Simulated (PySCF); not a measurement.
Gas-phase reaction: ZrCl4 + 2 H2O = ZrCl2(OH)2 + H2 + 2 Cl

Method: PySCF energies plus ideal-gas RRHO corrections (1 bar). † marks an energy on the PBE0/def2-TZVP geometry and frequencies. CCSD(T) freezes the core. Open shells (unrestricted): Cl (multiplicity 2, electronic degeneracy 6); the rest are closed-shell singlets. Spin-orbit splitting is ignored; it lowers the true energy and changes the entropy of Cl. Zr: scalar-relativistic def2 core potential, no spin-orbit coupling. ZrCl2(OH)2: computed as isolated molecules; such fragments, hydroxides, amides, oligomers or adducts are transient or little studied in the gas. CCSD(T) isn't extrapolated to the basis-set limit; its ΔH°(298 K) is 382.0 kJ in def2-SVP and 441.0 kJ in def2-TZVPP. The harmonic model lacks anharmonicity and excited electronic states, which grow with temperature; levels with a mode under 35 cm⁻¹ are left out. Soft modes under 120 cm⁻¹ make the harmonic entropy rough for ZrCl4, ZrCl2(OH)2.

ΔH° and ΔS° at 298 K: BLYP/def2-TZVP† 418 kJ, 113 J/K; CCSD(T)/def2-TZVPP† 441 kJ, 113 J/K; HF/def2-TZVP† 300 kJ, 113 J/K.

### Question
With the heat capacities included, give log10 K (1 bar) at 600, 1000, 1400, 2000, 2500 K from BLYP/def2-TZVP†, CCSD(T)/def2-TZVPP†, HF/def2-TZVP†.

### Answer
```tsv
T (K)	BLYP/def2-TZVP†	CCSD(T)/def2-TZVPP†	HF/def2-TZVP†
600	-30.2	-32.2	-19.9
1000	-15.2	-16.4	-9.0
1400	-8.6	-9.5	-4.2
2000	-3.6	-4.2	-0.5
2500	-1.2	-1.6	1.3
```
